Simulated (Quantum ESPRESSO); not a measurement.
**Input and output of a self-consistent single point for Ti (P6_3/mmc, 2 atoms in the cell) (Quantum ESPRESSO)**

Level of theory: PBE, PseudoDojo standard norm-conserving (PBE) pseudopotentials (plane waves; Quantum ESPRESSO).

Input:

```fortran
&CONTROL
    calculation = 'scf',
    outdir = './out',
    pseudo_dir = './',
    tprnfor = .true.,
    tstress = .true.,
/
&SYSTEM
    ibrav = 0,
    nat = 2,
    ntyp = 1,
    ecutwfc = 85,
    occupations = 'smearing',
    smearing = 'fd',
    degauss = 0.0073499,
/
&ELECTRONS
    conv_thr = 1.0d-10,
    mixing_beta = 0.4,
/
ATOMIC_SPECIES
Ti    47.8670  Ti.upf
ATOMIC_POSITIONS {crystal}
Ti    0.33333333    0.66666667    0.25000000
Ti    0.66666667    0.33333333    0.75000000
K_POINTS {automatic}
13 13 7  0 0 0
CELL_PARAMETERS {angstrom}
   1.47500000    -2.55477494     0.00000000
   1.47500000     2.55477494     0.00000000
   0.00000000     0.00000000     4.68000000
```

Output, abridged:

```
     Message from routine setup:
     using ibrav=0 with symmetry is DISCOURAGED, use correct ibrav instead
     G-vector sticks info
     --------------------
     sticks:   dense  smooth     PW     G-vecs:    dense   smooth      PW
     Sum         733     733    211                25311    25311    3995

     bravais-lattice index     =            0
     lattice parameter (alat)  =       5.5747  a.u.
     unit-cell volume          =     238.0220 (a.u.)^3
     number of atoms/cell      =            2
     number of atomic types    =            1
     number of electrons       =        24.00
     number of Kohn-Sham states=           16
     kinetic-energy cutoff     =      85.0000  Ry
     charge density cutoff     =     340.0000  Ry
     scf convergence threshold =      1.0E-10
     mixing beta               =       0.4000
     number of iterations used =            8  plain     mixing
     Exchange-correlation= PBE
                           (   1   4   3   4   0   0   0)

     crystal axes: (cart. coord. in units of alat)
               a(1) = (   0.500000  -0.866025   0.000000 )
               a(2) = (   0.500000   0.866025   0.000000 )
               a(3) = (   0.000000   0.000000   1.586441 )

     reciprocal axes: (cart. coord. in units 2 pi/alat)
               b(1) = (  1.000000 -0.577350  0.000000 )
               b(2) = (  1.000000  0.577350 -0.000000 )
               b(3) = ( -0.000000  0.000000  0.630342 )

     ./Ti.upf
     Pseudo is Norm-conserving + core correction, Zval = 12.0
     Using radial grid of 1586 points,  6 beta functions with:

     atomic species   valence    mass     pseudopotential
     Ti               12.00    47.86700     Ti( 1.00)

     24 Sym. Ops., with inversion, found (12 have fractional translation)

   Cartesian axes

     site n.     atom                  positions (alat units)
         1        Ti     tau(   1) = (   0.5000000   0.2886751   0.3966102  )
         2        Ti     tau(   2) = (   0.5000000  -0.2886751   1.1898305  )

     number of k points=    84  Fermi-Dirac smearing, width (Ry)=  0.0073
                       cart. coord. in units 2pi/alat
        k(    1) = (   0.0000000   0.0000000   0.0000000), wk =   0.0016906
        k(    2) = (   0.0000000   0.0000000   0.0900488), wk =   0.0033812
        k(    3) = (   0.0000000   0.0000000   0.1800977), wk =   0.0033812
   [... 81 lines left out ...]

     Dense  grid:    25311 G-vectors     FFT dimensions: (  36,  36,  54)

     Initial potential from superposition of free atoms

     starting charge      23.9968, renormalised to      24.0000

     Self-consistent Calculation

     iteration #  1     ecut=    85.00 Ry     beta= 0.40
     Davidson diagonalization with overlap
     ethr =  1.00E-02,  avg # of iterations =  2.9

     Threshold (ethr) on eigenvalues was too large:
     Diagonalizing with lowered threshold

     Davidson diagonalization with overlap
     ethr =  1.71E-04,  avg # of iterations =  4.7

     total energy              =    -237.41130155 Ry
     estimated scf accuracy    <       0.08408946 Ry

     iteration #  2     ecut=    85.00 Ry     beta= 0.40
     Davidson diagonalization with overlap
     ethr =  3.50E-04,  avg # of iterations =  2.0

     total energy              =    -237.42288515 Ry
     estimated scf accuracy    <       0.00412124 Ry

     iteration #  3     ecut=    85.00 Ry     beta= 0.40
     Davidson diagonalization with overlap
     ethr =  1.72E-05,  avg # of iterations =  4.4

     total energy              =    -237.42382632 Ry
     estimated scf accuracy    <       0.00109469 Ry

   [... 9 blocks of this kind left out ...]

     iteration # 13     ecut=    85.00 Ry     beta= 0.40
     Davidson diagonalization with overlap
     ethr =  4.16E-12,  avg # of iterations =  3.4

     total energy              =    -237.42415464 Ry
     estimated scf accuracy    <          2.6E-10 Ry

     iteration # 14     ecut=    85.00 Ry     beta= 0.40
     Davidson diagonalization with overlap
     ethr =  1.09E-12,  avg # of iterations =  4.2

     End of self-consistent calculation

          k = 0.0000 0.0000 0.0000 (  3139 PWs)   bands (ev):

   -43.6777 -43.5488 -20.2629 -19.6554 -19.6554 -19.5879 -19.5595 -19.5595
     7.0138  10.5227  13.8732  13.9465  13.9465  14.0521  14.4333  14.4334

          k = 0.0000 0.0000 0.0900 (  3152 PWs)   bands (ev):

   -43.6714 -43.5553 -20.2307 -19.6506 -19.6506 -19.6227 -19.5643 -19.5643
     7.1829  10.4243  13.6091  13.8733  13.8733  13.9592  14.3441  14.3441

   [... 82 blocks of this kind left out ...]

     the Fermi energy is    13.1512 ev

!    total energy              =    -237.42415464 Ry
     estimated scf accuracy    <          1.1E-11 Ry
     smearing contrib. (-TS)   =      -0.00575087 Ry
     internal energy E=F+TS    =    -237.41840377 Ry

     The total energy is F=E-TS. E is the sum of the following terms:
     one-electron contribution =     -82.29893066 Ry
     hartree contribution      =      48.83915627 Ry
     xc contribution           =     -34.87655137 Ry
     ewald contribution        =    -169.08207802 Ry

     convergence has been achieved in  14 iterations

     Forces acting on atoms (cartesian axes, Ry/au):

     atom    1 type  1   force =     0.00000000    0.00000000    0.00000000
     atom    2 type  1   force =     0.00000000   -0.00000000    0.00000000

     Total force =     0.000000     Total SCF correction =     0.000000

          total   stress  (Ry/bohr**3)                   (kbar)     P=      -13.12
  -0.00008436   0.00000000   0.00000000          -12.41        0.00        0.00
   0.00000000  -0.00008436   0.00000000            0.00      -12.41        0.00
   0.00000000   0.00000000  -0.00009877            0.00        0.00      -14.53

   JOB DONE.
```

The run converged in 14 iterations.

The starting cell has typed, rounded lattice constants, without a prior relaxation at this level. Spin polarisation is off.

Cost on one core of a shared machine: roughly 2 min.
